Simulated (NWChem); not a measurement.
Isomers of C₂H₈OSi, each optimised at PBE0/def2-SVP with NWChem, gas phase unless a solvent is named. Flexible species stand in one conformer each, which need not be the lowest.  Relative energies count from the lowest isomer at each level and are electronic, without zero-point energy, on those geometries.

A: OCC[SiH3]
B: CCO[SiH3]
C: COC[SiH3]
D: [SiH3][C@@H](C)O

| quantity | A | B | C | D |
|---|---|---|---|---|
| relative energy, PBE/def2-TZVP (kcal/mol) | 21.3 | 0.0 | [?] | 24.3 |
| relative energy, B3LYP/def2-TZVP (kcal/mol) | 25.0 | 0.0 | [?] | 28.3 |
| orbital gap (eV), PBE0/def2-SVP | 8.77 | 8.76 | [?] | 8.11 |
| highest harmonic frequency (cm⁻¹), PBE0/def2-SVP | 3878 | 3167 | [?] | 3883 |
| SMD solvation free energy in water, PBE0/def2-SVP (kcal/mol) | -3.6 | 0.5 | [?] | -2.8 |

**Question.** Some entries are withheld; supply them.

**Answer.** 
- relative energy, PBE/def2-TZVP (kcal/mol), C: 35.2
- relative energy, B3LYP/def2-TZVP (kcal/mol), C: 38.2
- orbital gap (eV), PBE0/def2-SVP, C: 8.09
- highest harmonic frequency (cm⁻¹), PBE0/def2-SVP, C: 3159
- SMD solvation free energy in water, PBE0/def2-SVP (kcal/mol), C: 0.0
